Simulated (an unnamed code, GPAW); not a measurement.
# Ballistic transport through nonane-1,9-dithiol between two Al chains, from relaxation to T(E)

Aim: the conductance of nonane-1,9-dithiol between two Al chains after relaxation, and whether geometry, basis or functional moves it most.

Calculated with GPAW 26.7.0 and the unnamed code; unnamed-code plane waves; relaxation of the junction with the lead ends held, in the first sound run; inputs show where later runs differ.

**1. The structure**

The cell holds 43 atoms: 14 Al, 2 S, 18 H and 9 C. Cell: a = 16.215 Å, b = 10.605 Å, c = 43.691 Å, α = 90.0°, β = 90.0°, γ = 90.0°. Regions: left lead, 7 atoms (7 Al); channel, 29 atoms (2 S, 18 H and 9 C); right lead, 7 atoms (7 Al). Vacuum lies along a and b. The structure is stacked along c, and the current runs across the ab planes.

**2. Relaxing the atoms**

Transmission follows bond lengths closely, so the atoms between the held lead ends are relaxed first, from a slightly shaken start that lets symmetry break.

Contents of input.yaml:

```yaml
crystal:
  lattice:
    - [16.2148587121, 0.0, 0.0]
    - [0.0, 10.6051177472, 0.0]
    - [0.0, 0.0, 43.690959612]
  atoms:
    - { symbol: Al, position: [0.5, 0.5, 0.0274656362] }
    - { symbol: Al, position: [0.5, 0.5, 0.0823969085] }
    - { symbol: Al, position: [0.5, 0.5, 0.1373281808] }
    - { symbol: Al, position: [0.5, 0.5, 0.1922594531] }
    - { symbol: Al, position: [0.5, 0.5, 0.2471907254] }
    - { symbol: Al, position: [0.5004518624, 0.5019184464, 0.3017199493] }
    - { symbol: Al, position: [0.498318814, 0.4943654424, 0.3577204261] }
    - { symbol: S, position: [0.6135634576, 0.6089034565, 0.348219292] }
    - { symbol: H, position: [0.7538032123, 0.5874809964, 0.3674571933] }
    - { symbol: H, position: [0.6916620005, 0.4449825152, 0.3726907333] }
    - { symbol: C, position: [0.6914741978, 0.5472227896, 0.3753153994] }
    - { symbol: C, position: [0.6721972055, 0.5892767791, 0.4087376317] }
    - { symbol: H, position: [0.6697090465, 0.6891088286, 0.4092970924] }
    - { symbol: H, position: [0.6081873614, 0.5557996323, 0.4151733564] }
    - { symbol: H, position: [0.7996962777, 0.5700297205, 0.4202592091] }
    - { symbol: H, position: [0.7392786738, 0.4381280425, 0.4288342189] }
    - { symbol: C, position: [0.7420661172, 0.5369678789, 0.4286409321] }
    - { symbol: C, position: [0.7246623626, 0.5882312301, 0.4629056106] }
    - { symbol: H, position: [0.7280471, 0.6906020824, 0.4622119375] }
    - { symbol: H, position: [0.597367488, 0.5647114099, 0.4646355982] }
    - { symbol: H, position: [0.785274092, 0.5595601323, 0.4759261161] }
    - { symbol: H, position: [0.6520756832, 0.4326385202, 0.4778693421] }
    - { symbol: C, position: [0.6515523423, 0.5359078265, 0.4786349495] }
    - { symbol: C, position: [0.639685576, 0.5818302114, 0.5119828461] }
    - { symbol: H, position: [0.6398502437, 0.6892001233, 0.5116660395] }
    - { symbol: H, position: [0.5802488449, 0.5550879155, 0.518542767] }
    - { symbol: H, position: [0.7656936464, 0.5586331893, 0.5266028519] }
    - { symbol: H, position: [0.7018220096, 0.4282771642, 0.5339986715] }
    - { symbol: C, position: [0.7077211882, 0.5277006157, 0.5335524248] }
    - { symbol: C, position: [0.6946241665, 0.5794790618, 0.5674515325] }
    - { symbol: H, position: [0.6943075483, 0.6798090732, 0.5671243087] }
    - { symbol: H, position: [0.5543758822, 0.5686119306, 0.5717630857] }
    - { symbol: H, position: [0.7467876327, 0.5478865807, 0.579047812] }
    - { symbol: H, position: [0.6108239777, 0.4287869767, 0.5821126775] }
    - { symbol: C, position: [0.6122668492, 0.5244137167, 0.5818783168] }
    - { symbol: S, position: [0.6132305773, 0.5797277491, 0.6201341903] }
    - { symbol: Al, position: [0.4980151134, 0.5012264917, 0.6425606602] }
    - { symbol: Al, position: [0.5000784042, 0.4933310031, 0.6975206997] }
    - { symbol: Al, position: [0.5, 0.5, 0.7528092746] }
    - { symbol: Al, position: [0.5, 0.5, 0.8077405469] }
    - { symbol: Al, position: [0.5, 0.5, 0.8626718192] }
    - { symbol: Al, position: [0.5, 0.5, 0.9176030915] }
    - { symbol: Al, position: [0.5, 0.5, 0.9725343638] }
kpoints:
  mp_grid: { grid: [1, 1, 2] }
hamiltonian:
  xc: pbe
scf:
  occupations: { method: fermi_dirac, width: 0.1 }
relax:
  f_tol: 0.03
  max_steps: 80
  constraints: [{ sites: [0, 1, 2, 3, 4, 38, 39, 40, 41, 42] }]
```

The run is started by

```bash
$ dft run input.yaml --threads 4 --pin off --max-ram 8192MiB --backend cpu --events-out ev --progress --plain --runs-dir out
```

Numbers of over 12 decimals in the logs are rounded to 6 here.

Log:

```text
Engine: dft, aarch64-unknown-linux-gnu
Pseudopotentials: kind: paw
Pseudopotential: Al, paw, valence charge 3, recommended cutoff 420 eV (normal), Al.paw
Pseudopotential: S, paw, valence charge 6, recommended cutoff 420 eV (normal), S.paw
Pseudopotential: H, paw, valence charge 1, recommended cutoff 420 eV (normal), H.paw
Pseudopotential: C, paw, valence charge 4, recommended cutoff 420 eV (normal), C.paw
Functional definition: PBE
  parameter kappa = 0.804
  parameter beta = 0.066725
  exchange = pbe_x(kappa = kappa, mu = beta*pi^2/3)
  correlation = pbe_c(beta = beta)
Crystal: 43 atoms, lattice volume = 7513.119 Å³
Basis set: ecut = 420 eV, 146863 PW (Γ), exchange–correlation on 240×144×600 points (8 copies of the dense FFT grid, shifted against one another)
Bands: 97, of which v1, the nominal top of the filled ones, is band 54 counted from 1 (53 counted from 0)
Symmetry: 1 space group operations
Space group: P1 (ITA 1), of the structure as read, at distance tolerance 2.0e-4 Å
k-points: 2
Non-local potential: Al, projectors of the file, l = 0: 2, l = 1: 2, l = 2: 1
Non-local potential: S, projectors of the file, l = 0: 2, l = 1: 2, l = 2: 2
Non-local potential: H, projectors of the file, l = 0: 2, l = 1: 1
Non-local potential: C, projectors of the file, l = 0: 2, l = 1: 2, l = 2: 1
PAW form: soft (Blöchl's): semilocal exchange-correlation on the pseudo side does not see the compensation charge
PAW one-centre angular grid: Al, 110 points (default); XC on 64 Gauss nodes
PAW one-centre angular grid: S, 110 points (default); XC on 64 Gauss nodes
PAW one-centre angular grid: H, 110 points (default); XC on 64 Gauss nodes
PAW one-centre angular grid: C, 110 points (default); XC on 64 Gauss nodes
Initial density: superposition of atomic densities (neutral atoms: chi_scale 0, normalization atom), corrected by the library's trained network
Initial wavefunctions: pseudopotential atomic-orbital guess
Functional: x = pbe(κ = 0.804, μ = 0.219515), c = pbe(β = 0.066725)
SCF iter   1: F=—  HF=-11850.954730 eV  |F-HF|=—  |Δ(HF+E_count)|=         —  Δρ=1.94e-3  dr2=1.12e0  ethr=1.77e-3  ⟨swp⟩=10.0  Hψ=1297  notcnv=0  defer=28
preconditioner: auto → LDOS  [metal: Δε(μ)=0.095 eV  Ē_g=6.889 eV  σ=0.100 eV  W_gap=0.23  n_scr=312 (ndim 8)  ℏωp=4.0 eV  f_vac=0.776  D(μ)=22.46/eV (n_scr^D=54)  β→1.0]
SCF iter   2: F=—  HF=-11850.889223 eV  |F-HF|=—  |Δ(HF+E_count)|=   6.55e-2  Δρ=1.04e-3  dr2=2.58e-1  ethr=1.04e-3  ⟨swp⟩=3.0  Hψ=325  notcnv=0  defer=37
SCF iter   3: F=—  HF=-11850.895611 eV  |F-HF|=—  |Δ(HF+E_count)|=   6.39e-3  Δρ=8.43e-4  dr2=1.45e-1  ethr=2.39e-4  ⟨swp⟩=2.0  Hψ=314  notcnv=0  defer=37
SCF iter   4: F=—  HF=-11850.873098 eV  |F-HF|=—  |Δ(HF+E_count)|=   2.25e-2  Δρ=3.00e-4  dr2=3.05e-2  ethr=1.35e-4  ⟨swp⟩=2.0  Hψ=286  notcnv=0  defer=37
SCF iter   5: F=—  HF=-11850.871329 eV  |F-HF|=—  |Δ(HF+E_count)|=   1.77e-3  Δρ=1.51e-4  dr2=5.02e-3  ethr=2.83e-5  ⟨swp⟩=3.0  Hψ=268  notcnv=0  defer=37
SCF iter   6: F=—  HF=-11850.870787 eV  |F-HF|=—  |Δ(HF+E_count)|=   5.41e-4  Δρ=7.48e-5  dr2=1.25e-3  ethr=4.65e-6  ⟨swp⟩=2.0  Hψ=227  notcnv=0  defer=37
SCF iter   7: F=—  HF=-11850.870739 eV  |F-HF|=—  |Δ(HF+E_count)|=   4.86e-5  Δρ=3.86e-5  dr2=2.77e-4  ethr=1.16e-6  ⟨swp⟩=2.0  Hψ=265  notcnv=0  defer=37
SCF iter   8: F=—  HF=-11850.870731 eV  |F-HF|=—  |Δ(HF+E_count)|=   7.45e-6  Δρ=1.48e-5  dr2=4.82e-5  ethr=2.57e-7  ⟨swp⟩=2.0  Hψ=277  notcnv=0  defer=37
SCF iter   9: F=-11850.870738 eV  HF=-11850.870739 eV  |F-HF|=6.90e-7  |Δ(HF+E_count)|=   7.51e-6  Δρ=6.41e-6  dr2=1.05e-5  ethr=2.08e-8  ⟨swp⟩=4.0  Hψ=534  notcnv=0
SCF 1 converged in 9 iterations: F = -11850.870738 eV  dr2 = 1.05e-5
  greatest PAW one-centre occupation: 0.861 electrons in one spin orbital (limit 2), on the S atom at site 35 (counted from 0), in its partial waves of l = 0
relax step   1: F+E_penalty+E_count = -11850.87073803 eV  Δ(F+E_penalty+E_count) = +0.000e0 eV  max|allowed force component| = 4.485e0 eV/Å  Δτ_max = 0.0000 Å  (9 SCF iters, dr2 threshold 2.25e-5 eV, accepted)
Initial density: handed on by an earlier stage of this run
Initial wavefunctions: those handed on with the density
iter 1 solved again at ethr=1.05e-3 eV; its pass at ethr=3.10e-3 eV (dr2=1.14e0 eV) is discarded
SCF iter   1: F=—  HF=-11852.490979 eV  |F-HF|=—  |Δ(HF+E_count)|=         —  Δρ=3.44e-3  dr2=1.13e0  ethr=1.05e-3  ⟨swp⟩=1.0  Hψ=817  notcnv=0  defer=36
preconditioner: auto → LDOS  [metal: Δε(μ)=0.062 eV  Ē_g=6.830 eV  σ=0.100 eV  W_gap=0.15  n_scr=312 (ndim 8)  ℏωp=4.0 eV  f_vac=0.789  D(μ)=20.65/eV (n_scr^D=36)  β→1.0]
SCF iter   2: F=—  HF=-11852.385693 eV  |F-HF|=—  |Δ(HF+E_count)|=   1.05e-1  Δρ=1.19e-3  dr2=1.49e-1  ethr=1.05e-3  ⟨swp⟩=2.5  Hψ=311  notcnv=0  defer=36
SCF iter   3: F=—  HF=-11852.356820 eV  |F-HF|=—  |Δ(HF+E_count)|=   2.89e-2  Δρ=6.33e-4  dr2=5.37e-2  ethr=1.38e-4  ⟨swp⟩=2.0  Hψ=315  notcnv=0  defer=36
SCF iter   4: F=—  HF=-11852.346354 eV  |F-HF|=—  |Δ(HF+E_count)|=   1.05e-2  Δρ=1.92e-4  dr2=8.40e-3  ethr=4.97e-5  ⟨swp⟩=2.0  Hψ=274  notcnv=0  defer=36
SCF iter   5: F=—  HF=-11852.345763 eV  |F-HF|=—  |Δ(HF+E_count)|=   5.92e-4  Δρ=9.05e-5  dr2=1.59e-3  ethr=7.77e-6  ⟨swp⟩=2.5  Hψ=297  notcnv=0  defer=34
SCF iter   6: F=—  HF=-11852.345720 eV  |F-HF|=—  |Δ(HF+E_count)|=   4.23e-5  Δρ=3.93e-5  dr2=3.12e-4  ethr=1.47e-6  ⟨swp⟩=2.0  Hψ=258  notcnv=0  defer=34
SCF iter   7: F=-11852.345721 eV  HF=-11852.345737 eV  |F-HF|=1.61e-5  |Δ(HF+E_count)|=   1.67e-5  Δρ=1.65e-5  dr2=5.02e-5  ethr=9.26e-8  ⟨swp⟩=3.0  Hψ=664  notcnv=0
SCF 2 converged in 7 iterations: F = -11852.345721 eV  dr2 = 5.02e-5
  greatest PAW one-centre occupation: 0.860 electrons in one spin orbital (limit 2), on the S atom at site 35 (counted from 0), in its partial waves of l = 0
relax step   2: F+E_penalty+E_count = -11852.34572087 eV  Δ(F+E_penalty+E_count) = -1.475e0 eV  max|allowed force component| = 1.219e0 eV/Å  Δτ_max = 0.1902 Å  (7 SCF iters, dr2 threshold 1.00e-4 eV, accepted)
iter 1 solved again at ethr=6.74e-4 eV; its pass at ethr=3.10e-3 eV (dr2=7.28e-1 eV) is discarded
SCF iter   1: F=—  HF=-11852.844958 eV  |F-HF|=—  |Δ(HF+E_count)|=         —  Δρ=1.72e-3  dr2=6.23e-1  ethr=6.74e-4  ⟨swp⟩=1.0  Hψ=842  notcnv=0  defer=36
preconditioner: auto → LDOS  [metal: Δε(μ)=0.044 eV  Ē_g=6.784 eV  σ=0.100 eV  W_gap=0.11  n_scr=312 (ndim 8)  ℏωp=4.0 eV  f_vac=0.788  D(μ)=19.03/eV (n_scr^D=32)  β→1.0]
SCF iter   2: F=—  HF=-11852.800087 eV  |F-HF|=—  |Δ(HF+E_count)|=   4.49e-2  Δρ=7.33e-4  dr2=8.13e-2  ethr=5.77e-4  ⟨swp⟩=2.0  Hψ=290  notcnv=0  defer=36
[...]
SCF iter   1: F=—  HF=-11853.443724 eV  |F-HF|=—  |Δ(HF+E_count)|=         —  Δρ=1.14e-3  dr2=4.91e-2  ethr=4.76e-4  ⟨swp⟩=3.0  Hψ=405  notcnv=0  defer=36
preconditioner: auto → LDOS  [metal: Δε(μ)=0.057 eV  Ē_g=6.906 eV  σ=0.100 eV  W_gap=0.14  n_scr=312 (ndim 8)  ℏωp=4.0 eV  f_vac=0.788  D(μ)=18.42/eV (n_scr^D=32)  β→1.0]
SCF iter   2: F=—  HF=-11853.439969 eV  |F-HF|=—  |Δ(HF+E_count)|=   3.75e-3  Δρ=3.57e-4  dr2=1.82e-2  ethr=4.54e-5  ⟨swp⟩=3.0  Hψ=345  notcnv=0  defer=36
SCF iter   3: F=—  HF=-11853.433733 eV  |F-HF|=—  |Δ(HF+E_count)|=   6.24e-3  Δρ=1.19e-4  dr2=1.84e-3  ethr=1.69e-5  ⟨swp⟩=3.0  Hψ=245  notcnv=0  defer=36
SCF iter   4: F=—  HF=-11853.433144 eV  |F-HF|=—  |Δ(HF+E_count)|=   5.88e-4  Δρ=3.05e-5  dr2=8.73e-5  ethr=1.70e-6  ⟨swp⟩=2.0  Hψ=229  notcnv=0  defer=36
SCF iter   5: F=—  HF=-11853.433227 eV  |F-HF|=—  |Δ(HF+E_count)|=   8.29e-5  Δρ=7.87e-6  dr2=6.46e-6  ethr=8.09e-8  ⟨swp⟩=2.0  Hψ=288  notcnv=0  defer=36
SCF iter   6: F=—  HF=-11853.433229 eV  |F-HF|=—  |Δ(HF+E_count)|=   1.22e-6  Δρ=2.31e-6  dr2=5.83e-7  ethr=5.99e-9  ⟨swp⟩=2.0  Hψ=233  notcnv=0  defer=36
SCF iter   7: F=—  HF=-11853.433230 eV  |F-HF|=—  |Δ(HF+E_count)|=   1.22e-6  Δρ=1.05e-6  dr2=1.43e-7  ethr=9.26e-11  ⟨swp⟩=5.0  Hψ=593  notcnv=0
SCF iter   8: F=-11853.433230 eV  HF=-11853.433230 eV  |F-HF|=2.95e-8  |Δ(HF+E_count)|=   3.69e-7  Δρ=4.35e-7  dr2=2.82e-8  ethr=9.26e-11  ⟨swp⟩=4.0  Hψ=524  notcnv=0
SCF 38 converged in 8 iterations: F = -11853.433230 eV  dr2 = 2.82e-8
relax step  38: F+E_penalty+E_count = -11853.43323014 eV  Δ(F+E_penalty+E_count) = -2.486e-4 eV  max|allowed force component| = 9.398e-3 eV/Å  Δτ_max = 0.0418 Å  (8 SCF iters, accepted)
SCF converged after 8 iterations
Free energy (F): -11853.433230 eV
Harris-Foulkes:  -11853.433230 eV  (|F-HF|=2.95e-8)
Internal energy: -11852.832271 eV  (E = F + TS)
E sigma→0 (E₀):  -11853.132751 eV
Entropy (-TS):   -0.600959 eV (-13.976 meV/atom)
Fermi energy:    -3.363708 eV
--- Per-component energies (eV) ---
  E_band       = -1022.803514
  E_kinetic    = 1549.157868
  E_local      = -18426.871529  (includes V_loc(G=0)·N_el)
  E_nonlocal   = 488.940226
  E_hartree    = 8386.001983
  E_xc         = -1305.524127
  E_vxc        = -1269.956057  (∫ρ·V_xc dr)
  E_paw        = -8648.367730  (= ΣΔE_a)
  E_vpaw       = -136.056577  (= ΣTr[D̂ρ^β])
  E_aug_tail   = -0.024748  (compensation charges beyond the density's cutoff)
  E_ewald      = 6103.855785
  E_smearing   = -0.600959  (= −TS)
  E_closure    = 0.000000  (closes the sum)
  Σ components = -11853.433230   (vs F -11853.433230, Δ=0.00e0)
--- Forces (eV/Å), atoms counted from 1 ---
  atom   1  Al     0.00667424    -0.01225343    -0.02006850
  atom   2  Al    -0.05171774     0.04426080    -0.04557926
  atom   3  Al     0.11400332    -0.08186443     0.03253293
  atom   4  Al    -0.10785110     0.07369319    -0.17066761
  atom   5  Al     0.03896038    -0.02491066     0.50088789
  atom   6  Al    -0.00235555     0.00114793    -0.00062868
  atom   7  Al     0.00604576    -0.00162908    -0.00265713
  atom   8  S     -0.00212446     0.00031873     0.00145754
  atom   9  H     -0.00719442    -0.00132163     0.00179157
  atom  10  H     -0.00080422     0.00571807    -0.00076476
  atom  11  C      0.00310338    -0.00357701     0.00087931
  atom  12  C     -0.00497410     0.00267780    -0.00187232
  atom  13  H     -0.00054230    -0.00637093     0.00080205
  atom  14  H      0.00707027     0.00082147    -0.00090354
  atom  15  H     -0.00657405    -0.00016049     0.00145328
  atom  16  H      0.00046659     0.00596373    -0.00158139
  atom  17  C      0.00255616    -0.00223981     0.00128347
  atom  18  C      0.00636022     0.00113075    -0.00601766
  atom  19  H     -0.00175565    -0.00331003     0.00128745
  atom  20  H      0.00176963    -0.00034360    -0.00089394
  atom  21  H     -0.00331832     0.00157492    -0.00033776
  atom  22  H      0.00054032     0.00283982    -0.00167835
  atom  23  C     -0.00622597    -0.00253322     0.00738566
  atom  24  C     -0.00342524     0.00283148    -0.00345604
  atom  25  H     -0.00106376    -0.00341907     0.00131883
  atom  26  H      0.00348352    -0.00140596    -0.00095162
  atom  27  H     -0.00324312     0.00107966     0.00033631
  atom  28  H      0.00001123     0.00156700    -0.00084984
  atom  29  C      0.00467060    -0.00231537     0.00201612
  atom  30  C      0.00180647     0.00040359    -0.00311382
  atom  31  H     -0.00035988     0.00007143    -0.00024325
  atom  32  H      0.00122689    -0.00120099    -0.00051868
  atom  33  H     -0.00007712    -0.00042384     0.00034410
  atom  34  H      0.00018256    -0.00074619    -0.00057889
  atom  35  C     -0.00282901     0.00662587     0.00939769
  atom  36  S      0.00024321    -0.00838937    -0.00481314
  atom  37  Al     0.00058572     0.00212612    -0.00184663
  atom  38  Al    -0.00079549    -0.00740824     0.00689554
  atom  39  Al     0.00093062     0.00242204    -0.77869944
  atom  40  Al     0.00936787     0.07322388     0.30153589
  atom  41  Al    -0.00821512    -0.10788925     0.08500055
  atom  42  Al    -0.00271931     0.06065900     0.05510827
  atom  43  Al     0.00813852    -0.01747639     0.03703638
  max |Σ_I F_I| component: 3.17e-5 eV/Å
--- Relaxed structure (38 steps of the walk, 38 accepted, 0 SCFs on fresh bases) ---
  F+E_penalty+E_count = -11853.43323014 eV   max|allowed force component| = 9.398e-3 eV/Å
  atoms:
    - { symbol: Al, position: [0.5, 0.5, 0.027466] }
    - { symbol: Al, position: [0.5, 0.5, 0.0823969085] }
    - { symbol: Al, position: [0.5, 0.5, 0.137328] }
    - { symbol: Al, position: [0.5, 0.5, 0.1922594531] }
    - { symbol: Al, position: [0.5, 0.5, 0.2471907254] }
    - { symbol: Al, position: [0.419644, 0.584754, 0.293242] }
    - { symbol: Al, position: [0.345813, 0.668712, 0.347819] }
    - { symbol: S, position: [0.466216, 0.543198, 0.342031] }
    - { symbol: H, position: [0.603927, 0.489855, 0.358782] }
    - { symbol: H, position: [0.531748, 0.368537, 0.367864] }
    - { symbol: C, position: [0.543095, 0.470536, 0.368760] }
    - { symbol: C, position: [0.534606, 0.523211, 0.401023] }
    - { symbol: H, position: [0.545157, 0.625834, 0.400495] }
    - { symbol: H, position: [0.470830, 0.509455, 0.408969] }
    - { symbol: H, position: [0.658255, 0.468911, 0.413706] }
    - { symbol: H, position: [0.582245, 0.359984, 0.425156] }
    - { symbol: C, position: [0.595664, 0.461701, 0.423386] }
    - { symbol: C, position: [0.596042, 0.520490, 0.455534] }
    - { symbol: H, position: [0.606671, 0.622947, 0.453443] }
    - { symbol: H, position: [0.463745, 0.532326, 0.461315] }
    - { symbol: H, position: [0.649595, 0.482894, 0.468045] }
    - { symbol: H, position: [0.508078, 0.395708, 0.477240] }
    - { symbol: C, position: [0.517484, 0.498079, 0.474283] }
    - { symbol: C, position: [0.517233, 0.562639, 0.505784] }
    - { symbol: H, position: [0.531157, 0.663742, 0.502695] }
    - { symbol: H, position: [0.454203, 0.558553, 0.515108] }
    - { symbol: H, position: [0.640137, 0.504712, 0.519145] }
    - { symbol: H, position: [0.561321, 0.407897, 0.533765] }
    - { symbol: C, position: [0.577816, 0.507032, 0.529125] }
    - { symbol: C, position: [0.582950, 0.580737, 0.559391] }
    - { symbol: H, position: [0.593532, 0.681236, 0.554353] }
    - { symbol: H, position: [0.449994, 0.592078, 0.567026] }
    - { symbol: H, position: [0.636922, 0.549067, 0.572570] }
    - { symbol: H, position: [0.499743, 0.471646, 0.588243] }
    - { symbol: C, position: [0.506462, 0.568459, 0.579625] }
    - { symbol: S, position: [0.510114, 0.680796, 0.612042] }
    - { symbol: Al, position: [0.511072, 0.568391, 0.654878] }
    - { symbol: Al, position: [0.514014, 0.660718, 0.709965] }
    - { symbol: Al, position: [0.5, 0.5, 0.7528092746] }
    - { symbol: Al, position: [0.5, 0.5, 0.8077405469] }
    - { symbol: Al, position: [0.5, 0.5, 0.862672] }
    - { symbol: Al, position: [0.5, 0.5, 0.917603] }
    - { symbol: Al, position: [0.5, 0.5, 0.972534] }
```

Run time: 32 min. Hardware: 4 threads of Arm Neoverse N1, shared host; peak memory 6 GiB.

The steps of the relaxation (22 of 38):

| step | energy less that of the first step (eV) | largest force component (eV/Å) |
| --- | --- | --- |
| 1 | 0.0000 | 4.4849 |
| 3 | -1.9168 | 0.4608 |
| 5 | -2.1002 | 0.1679 |
| 6 | -2.1518 | 0.0821 |
| 8 | -2.2537 | 0.0737 |
| 10 | -2.3459 | 0.1182 |
| 12 | -2.4106 | 0.1517 |
| 13 | -2.4353 | 0.0777 |
| 15 | -2.4674 | 0.0457 |
| 17 | -2.4952 | 0.0688 |
| 19 | -2.5151 | 0.0711 |
| 20 | -2.5223 | 0.0883 |
| 22 | -2.5307 | 0.0977 |
| 24 | -2.5409 | 0.0963 |
| 26 | -2.5472 | 0.0962 |
| 27 | -2.5508 | 0.1069 |
| 29 | -2.5546 | 0.0975 |
| 31 | -2.5599 | 0.0524 |
| 33 | -2.5611 | 0.0483 |
| 34 | -2.5616 | 0.0204 |
| 36 | -2.5620 | 0.0104 |
| 38 | -2.5625 | 0.0094 |

The atoms that moved most (Å):

| atom | dx | dy | dz | length |
| --- | --- | --- | --- | --- |
| Al7 | -2.473 | 1.849 | -0.433 | 3.118 |
| H10 | -2.593 | -0.811 | -0.211 | 2.725 |
| H16 | -2.546 | -0.829 | -0.161 | 2.683 |
| H9 | -2.430 | -1.035 | -0.379 | 2.669 |
| C11 | -2.406 | -0.813 | -0.286 | 2.556 |
| H15 | -2.293 | -1.072 | -0.286 | 2.548 |
| C17 | -2.374 | -0.798 | -0.230 | 2.515 |
| S8 | -2.389 | -0.697 | -0.270 | 2.503 |

This step gave:

* free energy: -11853.4332 eV
* smearing term TS: 0.6010 eV
* symmetry operations: 1

The relaxation lowered the energy of the cell by 2.56 eV.

[end of part 1 of 4]

[Logs are printed without paths, hosts, clocks, repeated set-up lines and the standing remarks that a program may print on its own settings, such as how far it seeks lower states.]

[Hosts, paths, dates, database ids (printed as entryN), source tags and the programs' standing remarks are cut or masked in the printed files.]
